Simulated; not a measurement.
Defect: K vacancy in KCdF3 (Pnma), charge state -1. All values below come from PBE, PAW (plane waves to 420 eV).

Cell of 80 host sites held at the relaxed PBE lattice; the Γ point alone; Fermi-Dirac width 0.01 eV, spin-restricted; finite-size errors left in. No zero-point or tunnelling terms. The charge state is imposed; whether it is stable for some Fermi level was not computed. Forms of the defect that were not tried may lie lower.

Image 3 of the converged band (a nearby K atom hops onto the vacant site), 0.79 eV above the start, with the true forces in eV/Å:

```xyz
79
Lattice="12.564 0.000 0.000 0.000 8.779 0.000 0.000 0.000 12.352" Properties=species:S:1:pos:R:3:forces:R:3 pbc="T T T"
K      0.217     2.192    12.271    0.0083    0.0022   -0.0004
K      6.428     2.196     6.148    0.0007   -0.0068    0.0116
K      6.616     2.194    12.360   -0.0059   -0.0006   -0.0170
K      6.059     6.585     0.136    0.0074   -0.0015   -0.0028
K      6.045     6.581     6.202   -0.0102    0.0052    0.0028
K     12.319     6.583    -0.020    0.0032   -0.0026    0.0065
K     12.372     6.582     6.197   -0.0046   -0.0002   -0.0016
K      3.084     6.578     3.123   -0.0053    0.0065    0.0009
K      2.855     6.583     9.172    0.0110   -0.0022    0.0061
K      9.316     6.583     3.155   -0.0018   -0.0011    0.0051
K      9.121     6.584     9.289    0.0017    0.0002    0.0175
K      3.358     2.193     3.146    0.0126   -0.0045    0.0010
K      3.367     2.193     9.275    0.0052    0.0022    0.0101
K     10.601     2.192     4.398   -0.4786   -0.0026   -0.4155
K      9.673     2.193     9.405   -0.0041   -0.0014    0.0027
Cd     0.076    -0.061     3.049    0.0233    0.0084    0.0455
Cd     0.004     0.007     9.212   -0.0057    0.0014    0.0148
Cd     6.340     0.029     3.107    0.0017   -0.0040    0.0229
Cd     6.233     0.001     9.326   -0.0019   -0.0030    0.0020
Cd     3.156     0.001    -0.010    0.0119    0.0050   -0.0003
Cd     3.094     0.022     6.178    0.0197   -0.0074   -0.0115
Cd     9.467    -0.008     0.042   -0.0159   -0.0043   -0.0039
Cd     9.331    -0.062     6.269    0.0071    0.0128    0.0198
Cd     3.157     4.385    -0.011    0.0084   -0.0088   -0.0105
Cd     3.095     4.364     6.177    0.0072    0.0096    0.0029
Cd     9.467     4.394     0.041   -0.0103    0.0059   -0.0022
Cd     9.331     4.447     6.269    0.0130   -0.0127    0.0152
Cd     0.077     4.446     3.049    0.0135   -0.0071    0.0395
Cd     0.003     4.379     9.211    0.0033    0.0030    0.0212
Cd     6.342     4.356     3.106    0.0084    0.0057    0.0155
Cd     6.234     4.385     9.325   -0.0107   -0.0012    0.0111
F      1.913     4.109     4.277    0.0406    0.0217   -0.0153
F      1.861     4.055    10.506   -0.0047   -0.0036   -0.0020
F      8.096     3.937     4.467    0.0306   -0.0192   -0.0207
F      8.119     4.091    10.557    0.0066   -0.0035    0.0071
F      4.504     4.751     1.785    0.0071    0.0032    0.0038
F      4.413     4.713     8.026    0.0031   -0.0041   -0.0039
F     10.858     4.871     1.753   -0.0121   -0.0267    0.0096
F     10.678     4.793     8.002    0.0038    0.0183    0.0243
F      1.297     4.716     1.177    0.0018    0.0018    0.0159
F      1.353     4.844     7.493    0.0104    0.0039    0.0028
F      7.618     4.709     1.289    0.0105   -0.0034    0.0056
F      7.493     4.696     7.513    0.0105   -0.0013   -0.0152
F      4.975     4.116     4.887    0.0140    0.0041    0.0074
F      4.991     3.947    11.130   -0.0064    0.0113    0.0141
F     11.145     4.600     4.827    0.0264   -0.0356    0.0055
F     11.279     4.104    11.067    0.0068   -0.0042   -0.0072
F      4.974     0.270     4.888    0.0124   -0.0022    0.0089
F      4.995     0.434    11.135   -0.0098   -0.0106    0.0136
F     11.142    -0.218     4.825    0.0265    0.0415    0.0043
F     11.277     0.283    11.065    0.0104    0.0032   -0.0048
F      1.296     8.450     1.178    0.0017   -0.0018    0.0089
F      1.353     8.320     7.493    0.0070   -0.0037    0.0068
F      7.617     8.457     1.290    0.0130    0.0037    0.0036
F      7.494     8.465     7.515    0.0088    0.0022   -0.0093
F      4.499     8.414     1.789    0.0082   -0.0038   -0.0028
F      4.414     8.451     8.024    0.0006    0.0035    0.0036
F     10.858     8.292     1.752   -0.0124    0.0284    0.0069
F     10.679     8.372     8.000    0.0085   -0.0179    0.0270
F      1.911     0.279     4.279    0.0372   -0.0226   -0.0163
F      1.862     0.332    10.506   -0.0037    0.0025   -0.0012
F      8.092     0.447     4.470    0.0341    0.0214   -0.0239
F      8.120     0.294    10.557    0.0050    0.0043    0.0068
F      2.928     2.193     0.490    0.0052    0.0015   -0.0023
F      3.256     2.193     6.611    0.0181    0.0019    0.0071
F      9.354     2.193     0.260    0.0106   -0.0029    0.0319
F      9.344     2.192     6.673   -0.0063    0.0014    0.0270
F      3.316     6.583     5.772    0.0028   -0.0029    0.0027
F      3.361     6.583    11.846   -0.0037    0.0010    0.0082
F      9.053     6.582     5.811    0.0180   -0.0030   -0.0040
F      9.533     6.582    11.895    0.0078    0.0015    0.0174
F      0.437     6.582     3.521   -0.0215   -0.0034    0.0008
F      0.127     6.583     9.694    0.0048   -0.0011    0.0047
F      6.476     6.582     3.502    0.0198   -0.0029    0.0076
F      6.373     6.582     9.809    0.0120    0.0009   -0.0015
F      6.018     2.193     2.618    0.0088    0.0021   -0.0005
F      6.130     2.192     8.831   -0.0026    0.0006    0.0038
F     12.492     2.192     2.688    0.0096    0.0019   -0.0002
F     12.351     2.193     8.946    0.0079   -0.0037    0.0249
```
